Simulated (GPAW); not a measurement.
**2H-LaCl2 monolayer: simulated STM images**

Aim: Tersoff-Hamann images of 2H-LaCl2 monolayer at several biases.

Program: GPAW 26.7.0. Level of theory: GPAW, PAW setups; layer in a repeated cell with vacuum, relaxation of atoms and in-plane cell, in the first sound run; inputs show where later runs differ. Results are calculated unless marked as measured.

## 1. Set-up

The cell holds 3 atoms: 2 Cl and 1 La. Cell: a = 3.954 Å, b = 3.954 Å, c = 21.913 Å, α = 90.0°, β = 90.0°, γ = 120.0°. Vacuum lies along c.

## 2. Relaxing the atoms

Forces are removed first; all later runs use this geometry.

File run.py:

```python
import json
import numpy as np
from ase import Atoms
from ase.filters import FrechetCellFilter
from ase.optimize import BFGS
from gpaw import GPAW, PW

slab = Atoms(
    ['Cl', 'La', 'Cl'],
    positions=[
        [-0.00000, 2.28257, 9.00000],
        [0.00000, 0.00000, 10.95676],
        [-0.00000, 2.28257, 12.91352]],
    cell=[[3.95353, 0.0, 0.0], [-1.97677, 3.42386, 0.0], [0.0, 0.0, 21.9135]],
    pbc=[True, True, True])

slab.calc = GPAW(mode=PW(600), xc='PBE', kpts={'size': (9, 9, 1), 'gamma': True},
                 occupations={'name': 'fermi-dirac', 'width': 0.05}, nbands='160%',
                 convergence={'density': 1e-05}, maxiter=200,
                 symmetry={'tolerance': 1e-3}, txt='slab.txt')
result = {}
# The in-plane cell is free; stress needs a cell that repeats along all three vectors
path = []
opt = BFGS(FrechetCellFilter(slab, mask=[1, 1, 0, 0, 0, 1]), maxstep=0.2)
opt.attach(lambda: path.append((slab.get_potential_energy(), slab.positions.tolist(), slab.get_forces().tolist())))
result['relaxed'] = bool(opt.run(fmax=0.02, steps=45))
result['path'] = path
result['cell'] = slab.cell.tolist()
print('in-plane lattice', slab.cell.cellpar().round(4)[[0, 1, 5]])
energy = slab.get_potential_energy()
fermi = slab.calc.get_fermi_level()
v = slab.calc.get_electrostatic_potential().mean((0, 1)) - fermi
n = slab.calc.get_pseudo_density().mean((0, 1))
L = slab.cell[2, 2]
z = np.arange(len(v)) * L / len(v)
low, high = slab.positions[:, 2].min(), slab.positions[:, 2].max()
below, above = np.interp([low - 6.8, high + 6.8], z, v)
slopes = [np.interp(x, z, np.gradient(v, z)) for x in (low - 6.8, high + 6.8)]
eps = np.array([[slab.calc.get_eigenvalues(k, s) for k in range(len(slab.calc.get_ibz_k_points()))]
                for s in range(slab.calc.get_number_of_spins())]) - fermi
top, bottom = eps[eps < 0].max(), eps[eps > 0].min()
dipole = slab.get_dipole_moment()[2]
print(f'energy {energy:.4f} eV, Fermi level {fermi:.4f} eV, dipole {dipole:.5f} e A')
print(f'potential 6.8 A off the faces, from the Fermi level: lower {below:.4f} eV, upper {above:.4f} eV')
print(f'slope of the potential there: lower {slopes[0]:.5f}, upper {slopes[1]:.5f} eV/A')
print(f'nearest levels on the mesh: {top:.4f} and {bottom:.4f} eV')
print('magnetic moment', round(slab.get_magnetic_moment(), 3))
result.update(energy=energy, fermi=fermi, dipole=dipole, below=below, above=above, slopes=slopes, edges=[top, bottom],
              z=z.tolist(), v=v.tolist(), n=n.tolist(), positions=slab.positions.tolist(),
              forces=slab.get_forces(apply_constraint=False).tolist(), moments=slab.get_magnetic_moments().tolist())
json.dump(result, open('result.json', 'w'))
```

Launch:

```console
$ OMP_NUM_THREADS=1 OPENBLAS_NUM_THREADS=1 python run.py
```

Log:

```text
Step          Energy          fmax
BFGS:    0      -14.331868        0.761841
BFGS:    1      -14.349100        0.707421
BFGS:    2      -14.434994        0.397051
BFGS:    3      -14.439846        0.298505
BFGS:    4      -14.445884        0.223813
BFGS:    5      -14.464159        0.191084
BFGS:    6      -14.473981        0.130619
BFGS:    7      -14.477352        0.040126
BFGS:    8      -14.477570        0.006855
in-plane lattice [  4.0392   4.0392 120.    ]
energy -14.4521 eV, Fermi level -1.0062 eV, dipole 0.00028 e A
potential 6.8 A off the faces, from the Fermi level: lower 4.0701 eV, upper 4.0694 eV
slope of the potential there: lower 0.00016, upper 0.00017 eV/A
nearest levels on the mesh: -0.0017 and 0.0031 eV
magnetic moment 0.0
```

Wall time 3.9 min (1 thread of AMD EPYC 9R14 (Zen 4), shared host); peak memory 0.54 GiB.

This step gave:

```yaml
dipole_along_the_normal: 2.77e-4 e·Å
levels_nearest_the_fermi_level_on_the_mesh: -0.001737, 0.003135 eV from the Fermi level
```

The electrostatic potential energy of an electron (without an applied field's), less the Fermi level, planar mean by z:

| z (Å) | electrostatic potential energy of an electron (without an applied field's), less the Fermi level, planar mean (eV) |
| --- | --- |
| 0 | 4.07 |
| 1 | 4.07 |
| 2 | 4.07 |
| 3 | 4.07 |
| 4 | 4.07 |
| 5 | 4.07 |
| 6 | 4.07 |
| 7 | 4.05 |
| 8 | 3.49 |
| 9 | -8.73 |
| 10 | -4.16 |
| 11 | -24.8 |
| 12 | -3.87 |
| 13 | -6.60 |
| 14 | 3.64 |
| 15 | 4.05 |
| 16 | 4.07 |
| 17 | 4.07 |
| 18 | 4.07 |
| 19 | 4.07 |
| 20 | 4.07 |
| 21 | 4.07 |

The pseudo valence density, planar mean oscillates, so the rows of the table below give means over windows of 1.05 Å about each position, cut where the curve ends. Its maxima inside the range that stand out by 2 % of the span (Å: e/Å³): 8.9: 0.336, 9.5: 0.365, 10.5: 0.428, 11.4: 0.428, 12.4: 0.365, 13.0: 0.336. Its minima: 9.1: 0.324, 10.0: 0.283, 11.0: 0.377, 11.9: 0.283, 12.8: 0.324.

The pseudo valence density, planar mean by z; means over each step:

z (Å), pseudo valence density, planar mean (e/Å³) and a bar:
```
     5.78      0.000 
     6.83      0.001 
     7.88      0.039 ###
     8.93      0.290 ######################
     9.98      0.336 #########################
    11.03      0.404 ##############################
    12.08      0.329 ########################
    13.13      0.259 ###################
    14.18      0.025 ##
    15.23      0.001 
    16.28      0.000
```

The relaxation lowered the energy of the cell by 0.144 eV (energies extrapolated to zero smearing; the optimiser's log prints free energies). The largest force left on a free atom is 0.0024 eV/Å.

## 3. The slab's potential

The work function is the vacuum plateau of the electrostatic potential less the Fermi level; a dipole layer lets the two faces have plateaus of their own.

This step: GPAW, PAW setups; slab in vacuum (GPAW 26.7.0).

The cell differs from the one that the last finished run ended in (c 21.913 → 21.510 Å).

File run.py:

```python
import json
import numpy as np
from ase import Atoms
from ase.dft.stm import STM
from gpaw import GPAW, PW

slab = Atoms(
    ['Cl', 'La', 'Cl'],
    positions=[
        [0.00000, 2.33202, 9.00000],
        [-0.00000, -0.00000, 10.75520],
        [0.00000, 2.33202, 12.51041]],
    cell=[[4.03919, 0.0, 0.0], [-2.0196, 3.49804, 0.0], [0.0, 0.0, 21.5104]],
    pbc=[True, True, False])

slab.calc = GPAW(mode=PW(400), xc='PBE', kpts={'size': (9, 9, 1), 'gamma': True},
                 occupations={'name': 'fermi-dirac', 'width': 0.05}, nbands='160%',
                 convergence={'density': 1e-05}, maxiter=200,
                 poissonsolver={'dipolelayer': 'xy'},
                 symmetry={'tolerance': 1e-3}, txt='slab.txt')
result = {}
energy = slab.get_potential_energy()
fermi = slab.calc.get_fermi_level()
v = slab.calc.get_electrostatic_potential().mean((0, 1)) - fermi
n = slab.calc.get_pseudo_density().mean((0, 1))
L = slab.cell[2, 2]
z = np.arange(len(v)) * L / len(v)
low, high = slab.positions[:, 2].min(), slab.positions[:, 2].max()
below, above = np.interp([low - 6.8, high + 6.8], z, v)
slopes = [np.interp(x, z, np.gradient(v, z)) for x in (low - 6.8, high + 6.8)]
eps = np.array([[slab.calc.get_eigenvalues(k, s) for k in range(len(slab.calc.get_ibz_k_points()))]
                for s in range(slab.calc.get_number_of_spins())]) - fermi
top, bottom = eps[eps < 0].max(), eps[eps > 0].min()
dipole = slab.get_dipole_moment()[2]
print(f'energy {energy:.4f} eV, Fermi level {fermi:.4f} eV, dipole {dipole:.5f} e A')
print(f'potential 6.8 A off the faces, from the Fermi level: lower {below:.4f} eV, upper {above:.4f} eV')
print(f'slope of the potential there: lower {slopes[0]:.5f}, upper {slopes[1]:.5f} eV/A')
print(f'nearest levels on the mesh: {top:.4f} and {bottom:.4f} eV')
print('magnetic moment', round(slab.get_magnetic_moment(), 3))
result.update(energy=energy, fermi=fermi, dipole=dipole, below=below, above=above, slopes=slopes, edges=[top, bottom],
              z=z.tolist(), v=v.tolist(), n=n.tolist(), positions=slab.positions.tolist(),
              forces=slab.get_forces(apply_constraint=False).tolist(), moments=slab.get_magnetic_moments().tolist())

# Images need the states of the whole zone, up to time reversal
slab.calc = slab.calc.fixed_density(symmetry={'point_group': False}, txt='states.txt', nbands='250%',
                                    convergence={'bands': 'CBM+1.3'})
stm = STM(slab)
result['stm'] = []
for bias in [-1.0, 1.0]:
    height = high + 3.0
    current = stm.get_averaged_current(bias, height)
    x, y, h = stm.scan(bias, current)
    i, f = divmod(height / L * stm.ldos.shape[2], 1)
    I = abs((1 - f) * stm.ldos[:, :, int(i)] + f * stm.ldos[:, :, int(i) + 1])
    print(f'bias {bias} V: mean current at 3.0 A {current:.4e}, corrugation {np.ptp(h):.4f} A')
    result['stm'].append(dict(bias=bias, current=current, h=(h - high).tolist(), I=I.tolist()))
json.dump(result, open('result.json', 'w'))
```

Log:

```text
energy -14.3877 eV, Fermi level -0.9494 eV, dipole 0.00008 e A
potential 6.8 A off the faces, from the Fermi level: lower 4.0712 eV, upper 4.0702 eV
slope of the potential there: lower -0.00001, upper 0.00001 eV/A
nearest levels on the mesh: -0.0019 and 0.0033 eV
magnetic moment 0.0
bias -1.0 V: mean current at 3.0 A 3.9332e-06, corrugation 0.4216 A
bias 1.0 V: mean current at 3.0 A 3.7999e-06, corrugation 0.4279 A
```

Elapsed: 48 s, on 1 thread; peak memory 0.47 GiB.

Numbers from this step:

```yaml
dipole_along_the_normal: 7.65e-5 e·Å
levels_nearest_the_fermi_level_on_the_mesh: -0.001910, 0.003285 eV from the Fermi level
upper_work_function: 4.070 eV
lower_work_function: 4.071 eV
corrugation_minus_1: 0.4216 Å
corrugation_1: 0.4279 Å
```

Electrostatic potential energy of an electron (without an applied field's), less the Fermi level, planar mean against z:

z (Å), electrostatic potential energy of an electron (without an applied field's), less the Fermi level, planar mean (eV) and a bar from the least value:
```
        0        4.1 ##############################
        1        4.1 ##############################
        2        4.1 ##############################
        3        4.1 ##############################
        4        4.1 ##############################
        5        4.1 ##############################
        6        4.1 ##############################
        7        4.0 ##############################
        8        2.9 #############################
        9      -11.6 ###########
       10       -6.3 #################
       11      -20.7 
       12       -4.8 ###################
       13       -2.1 #######################
       14        3.9 ##############################
       15        4.1 ##############################
       16        4.1 ##############################
       17        4.1 ##############################
       18        4.1 ##############################
       19        4.1 ##############################
       20        4.1 ##############################
       21        4.1 ##############################
```

The pseudo valence density, planar mean oscillates, so the rows of the table below give means over windows of 1.08 Å about each position, cut where the curve ends. Its maxima inside the range that stand out by 2 % of the span (Å: e/Å³): 9.2: 0.364, 10.3: 0.429, 11.2: 0.429, 12.3: 0.364. Its minima: 9.7: 0.291, 10.8: 0.369, 11.8: 0.291.

Pseudo valence density, planar mean against z; means over each step:

| z (Å) | pseudo valence density, planar mean (e/Å³) |
| --- | --- |
| 4.86 | 3.6e-6 |
| 5.94 | 1.2e-4 |
| 7.02 | 0.00468 |
| 8.10 | 0.129 |
| 9.18 | 0.332 |
| 10.26 | 0.369 |
| 11.34 | 0.362 |
| 12.42 | 0.331 |
| 13.50 | 0.106 |
| 14.58 | 0.00347 |
| 15.66 | 9.3e-5 |
| 16.74 | 2.8e-6 |

Tip height over the top atom over a1 and a2. Sample bias -1 V, constant current at the mean current 3.0 Å over the top atom.

Ten even steps from '0' (2.71 Å) to '9' (3.13 Å):
```
88877777777777777888
88888888888888888888
87888888888888887888
77888999999988877777
77889999999988776666
67889999999887666566
67889999998876655556
67889999988765544455
67889999887654333345
67889998876543222345
67889988765321111235
67888887654210001245
67888876543100001345
67888766532100012356
77887765432100123456
77877665432111234566
88887655433223345567
88887665544344556678
88887666555555666788
88887766666666677888
```
Columns: a1 from 0 to 0.95; rows upwards: a2 from 0 to 0.95.

Local density of states summed over the bias window over a1 and a2. Sample bias -1 V, constant height 3.0 Å over the top atom.

Ten even steps from '_' (2.40 × 1e-6 arbitrary) to '@' (5.50 × 1e-6 arbitrary):
```
********++++++++++++++++++++++++********
****************************************
********####################************
++++**######%%%%%%%%%%######**++++++++++
++++**####%%@@@@@@@@%%####**++++========
==++**##%%@@@@@@@@@@%%##**++====------==
==++**##%%@@@@@@@@%%##**++==----::::----
==++**##%%@@@@@@%%##**++==--::::::::::--
==++**##%%@@@@%%##**++==::............::
==++**##%%%%%%##**++==::....______....::
==++**########**++==::..____________..::
==++**######**++==::..______________..::
==++**####**++==--....____________....--
==++******++==--::..______________..::--
++++****++++==--::..____________..::--==
++******++==--::::..__________..::::--==
********++==--::::....____....::::--==++
********++==----::..........::----==++**
********++====----::::::::----====++****
##******++++==================++++******
```
Columns: a1 from 0 to 0.95; rows upwards: a2 from 0 to 0.95.

Tip height over the top atom over a1 and a2. Sample bias 1 V, constant current at the mean current 3.0 Å over the top atom.

Ten even steps from '0' (2.77 Å) to '9' (3.20 Å):
```
22334556777765543322
23345677888776543322
33456788888876543322
34567899999876543323
45678999999876543223
45789999999875433233
56789999998765432234
57889999988754322234
57889999887543211234
67889998876432111234
57788887754321111234
56777776543210001234
55666655432100001234
45555544321100011234
44444433211100111233
33333332211111112233
33333222222222222223
22222233333333333222
22223334444444433322
22233445556555443322
```
Columns: a1 from 0 to 0.95; rows upwards: a2 from 0 to 0.95.

Local density of states summed over the bias window over a1 and a2. Sample bias 1 V, constant height 3.0 Å over the top atom.

Ten even steps from '0' (2.64 × 1e-6 arbitrary) to '9' (6.14 × 1e-6 arbitrary):
```
11112334555543321111
11123456666654321111
11234567777654321111
12346788888764321111
23457899998754321111
23568999998653211111
34678999987643211112
35678999876532110112
35678998765321000012
45678887654210000012
35667766532110000112
34556554321100000112
33444433210000000012
23333322100000000012
22222211100000000111
11111111000000000111
11111111100110011111
11111111111111111111
11111112222222211111
11111223334333221111
```
Columns: a1 from 0 to 0.95; rows upwards: a2 from 0 to 0.95.

The potential is flat to 5.1e-6 eV/Å where it is read, so the vacuum is wide enough.

## 4. A changed run

One more run, with changed settings.

Edit run.py of step 3 so:

```diff
@@ -3,3 +3,2 @@
 from ase import Atoms
-from ase.dft.stm import STM
 from gpaw import GPAW, PW
@@ -16,4 +15,4 @@
 slab.calc = GPAW(mode=PW(400), xc='PBE', kpts={'size': (9, 9, 1), 'gamma': True},
-                 occupations={'name': 'fermi-dirac', 'width': 0.05}, nbands='160%',
-                 convergence={'density': 1e-05}, maxiter=200,
+                 occupations={'name': 'fermi-dirac', 'width': 2.0}, nbands='160%',
+                 convergence={'density': 1e-05}, maxiter=50,
                  poissonsolver={'dipolelayer': 'xy'},
@@ -42,16 +41,2 @@
               forces=slab.get_forces(apply_constraint=False).tolist(), moments=slab.get_magnetic_moments().tolist())
-
-# Images need the states of the whole zone, up to time reversal
-slab.calc = slab.calc.fixed_density(symmetry={'point_group': False}, txt='states.txt', nbands='250%',
-                                    convergence={'bands': 'CBM+1.3'})
-stm = STM(slab)
-result['stm'] = []
-for bias in [-1.0, 1.0]:
-    height = high + 3.0
-    current = stm.get_averaged_current(bias, height)
-    x, y, h = stm.scan(bias, current)
-    i, f = divmod(height / L * stm.ldos.shape[2], 1)
-    I = abs((1 - f) * stm.ldos[:, :, int(i)] + f * stm.ldos[:, :, int(i) + 1])
-    print(f'bias {bias} V: mean current at 3.0 A {current:.4e}, corrugation {np.ptp(h):.4f} A')
-    result['stm'].append(dict(bias=bias, current=current, h=(h - high).tolist(), I=I.tolist()))
 json.dump(result, open('result.json', 'w'))
```

Log:

```text
gpaw.KohnShamConvergenceError
```

Run time: 46 s. Hardware: 1 thread; peak memory 0.24 GiB.

The run stopped without converging, so none of its numbers is a property of the system.

The fault put into the input: a smearing of electronvolts, under a cap of 50 iterations, which ended the run (width = 2.0).

## 5. What came out

* work function, both faces: 4.07 eV
* dipole along the normal: 7.7e-5 e Å, near the numerical noise
* corrugation at -1 V: 0.422 Å
* corrugation at 1 V: 0.428 Å

In words: The tip height varies by 0.42 to 0.43 Å over the cell, much the same at every bias tried. Negative sample bias images filled states, positive bias empty ones. The images are of Tersoff-Hamann type: an s-wave tip, no tip-sample forces, heights closer than in a microscope. The cell holds an odd number of electrons, so without spin polarisation it must come out metallic and without a moment, whatever its true state. The layer's cell and atoms come from the relaxation; spin-orbit coupling and temperature are left out.

[Logs are printed without paths, hosts, clocks, repeated set-up lines and the standing remarks that a program may print on its own settings, such as how far it seeks lower states.]

[Hosts, paths, dates, database ids (printed as entryN), source tags and the programs' standing remarks are cut or masked in the printed files.]
